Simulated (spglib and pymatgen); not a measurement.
```cif
data_Br10La4
_chemical_formula_sum 'La4 Br10'
_space_group_name_H-M_alt 'P21/m'
_space_group_IT_number 11
_space_group_name_Hall '-P 2yb'
_cell_length_a 7.91870
_cell_length_b 4.29180
_cell_length_c 13.61694
_cell_angle_alpha 90.000
_cell_angle_beta 90.963
_cell_angle_gamma 90.000
loop_
_atom_site_label
_atom_site_type_symbol
_atom_site_symmetry_multiplicity
_atom_site_Wyckoff_symbol
_atom_site_fract_x
_atom_site_fract_y
_atom_site_fract_z
_atom_site_occupancy
La1 La 2 e 0.06926 0.25000 0.83761 1
La2 La 2 e 0.57412 0.25000 0.34069 1
Br1 Br 2 e 0.33020 0.75000 0.27032 1
Br2 Br 2 e 0.14955 0.25000 0.06820 1
Br3 Br 2 e 0.30991 0.25000 0.51219 1
Br4 Br 2 e 0.04390 0.75000 0.67716 1
Br5 Br 2 e 0.65758 0.25000 0.12201 1
```

### Question
List the strongest reflections for neutron radiation (λ = 1.5401 Å).

### Answer
Simulated powder pattern, neutron, λ = 1.5401 Å (kinematic, ideal powder, no thermal factors, coherent scattering alone; the 30 strongest lines at most, above 1 %, up to 2θ = 90°):

```
2θ (°)  d (Å)  I/Imax (%)                 hkl
------  -----  ----------  ------------------
13.01   6.795          61               (101)
26.89   3.311         100            (-1 1 2)
28.59   3.118          38               (013)
29.66   3.008          60            (-2 0 3)
30.69   2.910          75               (210)
30.91   2.890          37               (113)
31.48   2.838          62               (211)
32.85   2.723          34               (005)
33.57   2.667          77               (014)
33.61   2.664          98               (212)
34.47   2.599          39            (-3 0 1)
34.62   2.588          31            (-1 0 5)
35.62   2.517          34               (114)
40.49   2.225          54            (-2 1 4)
40.53   2.223          30            (-3 1 1)
40.98   2.200          39               (115)
42.06   2.146         100               (020)
48.38   1.879          39               (305)
52.31   1.747          43            (-2 2 3)
52.34   1.746          44            (-3 1 5)
54.37   1.685          28               (025)
55.19   1.662          32               (413)
55.47   1.655          34            (-3 2 1)
65.70   1.420          32      (-4 1 6)+(308)
66.00   1.414          47               (325)
71.47   1.318          28               (232)
74.74   1.269          40            (-2 2 8)
76.50   1.244          37            (-6 1 2)
82.15   1.172          32  (-3 1 10)+(-4 2 7)
82.17   1.172          39               (517)
```

Structure: Materials Project mp-28571, relaxed with DFT. Worked out with spglib and pymatgen to 0.01 Å.
